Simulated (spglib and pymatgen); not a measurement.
Space group C2/c (No. 15); a = 15.199 Å, b = 15.188 Å, c = 8.876 Å, α = 90.00°, β = 106.62°, γ = 90.00°

```
atom  site  symmetry       x       y       z
----  ----  --------  ------  ------  ------
Tl      8f         1  0.1379  0.0650  0.1074
Tl      8f         1  0.1711  0.3724  0.3906
Ge      8f         1  0.0673  0.2033  0.6126
Ge      8f         1  0.3944  0.1281  0.0924
S       4e         2  0.0000  0.5404  0.2500
S       4e         2  0.0000  0.1137  0.7500
S       8f         1  0.1218  0.1218  0.4645
S       8f         1  0.2102  0.4512  0.0633
S       8f         1  0.0423  0.2846  0.0519
S       8f         1  0.3235  0.2129  0.2311
```

Do the factor-group analysis of the Γ-point phonons.

Point group 2/m, 36 atoms in the primitive cell, 108 modes. Γ = 26Ag + 28Bg + 26Au + 28Bu. Acoustic: Au + 2Bu. IR active: 25Au + 26Bu. Raman active: 26Ag + 28Bg. Silent: none. (Labels as in phonopy's character tables, standard setting.)

Which tensor components does the point group allow?


| Property | Value |
|---|---|
| Point group | 2/m |
| Centre of inversion | yes |
| Chiral (Sohncke) group | no |
| Spontaneous polarisation | forbidden |
| Dielectric tensor | 4 independent; non-zero ε11, ε22, ε33, ε13 |
| Piezoelectric tensor | all zero |
| Elastic tensor | 13 independent; non-zero C11, C12, C13, C15, C22, C23, C25, C33, C35, C44, C46, C55, C66 |

(Cartesian frame: b along y, a along x; Voigt indices.)

Structure: Materials Project mp-12307, relaxed with DFT. (spglib and pymatgen; tolerance 0.01 Å.)
